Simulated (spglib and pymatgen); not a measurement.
Space group Pnma (No. 62); a = 7.2890 Å, b = 4.3287 Å, c = 8.5386 Å, α = β = γ = 90.00°

```tsv
atom	site	symmetry	x	y	z
Ca	4c	.m.	0.0342	0.2500	0.1790
Cd	4c	.m.	0.1434	0.2500	0.5618
Pd	4c	.m.	0.2386	0.7500	0.3714
```

Problem. Which lines does a powder of this crystal give with Cu Kα radiation (λ = 1.54184 Å)?

Solution. Simulated powder pattern, Cu Kα, λ = 1.54184 Å (kinematic, ideal powder, no thermal factors, no anomalous dispersion; the 30 strongest lines at most, above 1 %, up to 2θ = 90°):

```tsv
2θ (°)	d (Å)	I/Imax (%)	hkl
15.99	5.544	57	(101)
20.81	4.269	14	(002)
23.04	3.861	62	(011)
24.16	3.684	12	(102)
24.42	3.645	35	(200)
31.90	2.805	62	(112)
32.10	2.788	49	(210)
33.81	2.651	13	(103)
33.82	2.650	100	(211)
37.83	2.378	84	(013)
38.52	2.337	37	(301)
38.57	2.334	22	(212)
39.87	2.261	66	(113)
40.20	2.243	19	(203)
41.73	2.164	64	(020)
42.34	2.135	12	(004)
42.82	2.112	43	(302)
44.04	2.056	36	(311)
44.21	2.049	13	(104)
45.55	1.992	21	(213)
47.93	1.898	12	(312)
58.09	1.588	21	(321)
59.33	1.558	11	(223)
61.33	1.511	28	(322)
61.68	1.504	19	(314)
67.00	1.397	13	(106)
68.84	1.364	28	(511)
80.15	1.197	13	(415)
82.13	1.174	15	(126)
83.38	1.159	13	(117)
```

The structure is the DFT-relaxed one (GGA, GGA+U or r2SCAN) of Materials Project entry mp-1103172. Analysis: spglib and pymatgen, 0.01 Å.
